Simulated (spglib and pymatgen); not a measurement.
```cif
data_Cr4Lu2O16Y2
_chemical_formula_sum 'Y2 Lu2 Cr4 O16'
_space_group_name_H-M_alt 'I-4m2'
_space_group_IT_number 119
_space_group_name_Hall 'I -4 -2'
_cell_length_a 7.15542
_cell_length_b 7.15542
_cell_length_c 6.25929
_cell_angle_alpha 90.000
_cell_angle_beta 90.000
_cell_angle_gamma 90.000
loop_
_atom_site_label
_atom_site_type_symbol
_atom_site_symmetry_multiplicity
_atom_site_Wyckoff_symbol
_atom_site_fract_x
_atom_site_fract_y
_atom_site_fract_z
_atom_site_occupancy
Y1 Y 2 a 0.00000 0.00000 0.00000 1
Lu1 Lu 2 c 0.00000 0.50000 0.25000 1
Cr1 Cr 2 d 0.50000 0.00000 0.25000 1
Cr2 Cr 2 b 0.00000 0.00000 0.50000 1
O1 O 8 i 0.31716 0.00000 0.07121 1
O2 O 8 i 0.00000 0.18731 0.32605 1
```

Q: Which lines does a powder of this crystal give with Co Kα radiation (λ = 1.79026 Å)?

A: Simulated powder pattern, Co Kα, λ = 1.79026 Å (kinematic, ideal powder, no thermal factors, no anomalous dispersion; the 30 strongest lines at most, above 1 %, up to 2θ = 90°):

| 2θ (°) | d (Å) | I/Imax (%) | hkl |
|---|---|---|---|
| 20.38 | 5.060 | 10 | (110) |
| 21.91 | 4.711 | 35 | (101) |
| 28.98 | 3.578 | 100 | (200) |
| 33.24 | 3.130 | 1.5 | (002) |
| 36.62 | 2.849 | 12 | (211) |
| 39.30 | 2.662 | 67 | (112) |
| 41.44 | 2.530 | 20 | (220) |
| 44.67 | 2.356 | 6.0 | (202) |
| 46.61 | 2.263 | 2.7 | (310) |
| 47.36 | 2.229 | 14 | (301) |
| 53.09 | 2.003 | 8.8 | (103) |
| 54.13 | 1.967 | 1.9 | (222) |
| 56.48 | 1.892 | 12 | (321) |
| 58.44 | 1.834 | 57 | (312) |
| 60.05 | 1.789 | 15 | (400) |
| 61.62 | 1.748 | 4.5 | (213) |
| 64.72 | 1.672 | 3.8 | (411) |
| 68.04 | 1.600 | 13 | (420) |
| 69.50 | 1.570 | 2.5 | (303) |
| 69.78 | 1.565 | 3.2 | (004) |
| 74.16 | 1.485 | 17 | (332) |
| 77.00 | 1.438 | 1.5 | (323) |
| 77.27 | 1.434 | 11 | (204) |
| 77.85 | 1.425 | 1.6 | (422) |
| 79.83 | 1.395 | 6.0 | (431)+(501) |
| 84.27 | 1.334 | 3.0 | (413) |
| 84.54 | 1.331 | 10 | (224) |
| 87.05 | 1.300 | 1.2 | (521) |
| 88.13 | 1.287 | 1.5 | (314) |
| 88.70 | 1.280 | 14 | (512) |

The structure is the DFT-relaxed one (GGA, GGA+U or r2SCAN) of Materials Project entry mp-1215972. (spglib and pymatgen; tolerance 0.01 Å.)
